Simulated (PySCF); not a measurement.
Gas-phase reaction: AlClF2 + AlCl2F + Al ⇌ 3 AlClF

Computed with PySCF and rigid-rotor harmonic-oscillator thermochemistry at 1 bar. The comparison is the NASA 1993 polynomial table, which mixes measured and estimated data. After a fit of one offset per element over all species, the range-separated, M06-2X, PBE0/def2-QZVP and CCSD(T)/def2-TZVPP enthalpies, where run, lie to one side of the table for AlClF (+54 kJ/mol): a fault of the table's entry, another state or a shared error of the levels is possible; this was not checked at source. † marks an energy on the PBE0/def2-TZVP geometry and frequencies; other levels use their own. MP2 and CCSD(T) freeze the core. Open shells (unrestricted): Al (multiplicity 2, electronic degeneracy 6), AlClF (multiplicity 2); the rest are closed-shell singlets. Spin-orbit splitting is ignored; it lowers the true energy and changes the entropy of Al. For this reaction the table lies outside the span of B3LYP, CCSD(T), M06-2X, MP2, PBE0, r2SCAN, ωB97M-V, ωB97X-V in their largest bases here; which side is off was not settled. MP2 isn't extrapolated to the basis-set limit; its ΔH°(298 K) is 178.5 kJ in def2-SVP and 161.8 kJ in def2-TZVPP. CCSD(T) isn't extrapolated to the basis-set limit; its ΔH°(298 K) is 198.2 kJ in def2-SVP and 184.4 kJ in def2-TZVPP. The harmonic model lacks anharmonicity and excited electronic states, which grow with temperature; levels with a mode under 35 cm⁻¹ are left out. The table's entry may be an old estimate for AlClF2, AlCl2F, AlClF (not checked at source).

log10 K (1 bar standard state):

```csv
T (K),table,CCSD(T)/def2-SVP†,M06-2X/def2-TZVP†,MP2/def2-TZVPP†,PBE/def2-SVP,PBE/def2-TZVP†
1000,4.1,-6.6,-3.4,-4.7,-3.7,-3.0
1400,3.8,-3.8,-1.5,-2.5,-1.8,-1.2
1600,3.7,-3.0,-0.9,-1.8,-1.1,-0.7
1800,3.6,-2.3,-0.5,-1.2,-0.7,-0.3
2500,3.4,-0.9,0.4,-0.1,0.3,0.6
```
Ten kJ in ΔG° is worth 0.52 decades in K at 1000 K and 0.21 at 2500 K.
